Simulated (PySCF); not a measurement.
Gas-phase reaction: H₂BNH₂ + 2 N + NO = BO + 4 NH

Energies from PySCF, thermal terms from the rigid-rotor harmonic-oscillator model, ideal gas at 1 bar. † marks an energy on the PBE0/def2-TZVP geometry and frequencies. MP2 and CCSD(T) freeze the core. Open shells (unrestricted): N (multiplicity 4), NO (multiplicity 2), BO (multiplicity 2), NH (multiplicity 3); the rest are closed-shell singlets. Spin-orbit splitting is ignored; it lowers the true energy and changes the entropy of NO. B3LYP is the form with VWN-RPA correlation. H₂BNH₂: computed as isolated molecules; such fragments, hydroxides, amides, oligomers or adducts are transient or little studied in the gas. MP2 isn't extrapolated to the basis-set limit. CCSD(T) isn't extrapolated to the basis-set limit.

B3LYP/def2-TZVP† gives ΔH°(298 K) = 456 kJ.

What do MP2/def2-TZVPP†, PBE/def2-TZVP†, CCSD(T)/def2-SVP† give?

MP2/def2-TZVPP†: 526 kJ; PBE/def2-TZVP†: 474 kJ; CCSD(T)/def2-SVP†: 507 kJ. For scale, ΔH°(298 K) is 456 kJ at this level, 501 kJ at ωB97M-V/def2-TZVP†, and runs from 345 to 601 kJ over the 20 levels computed.
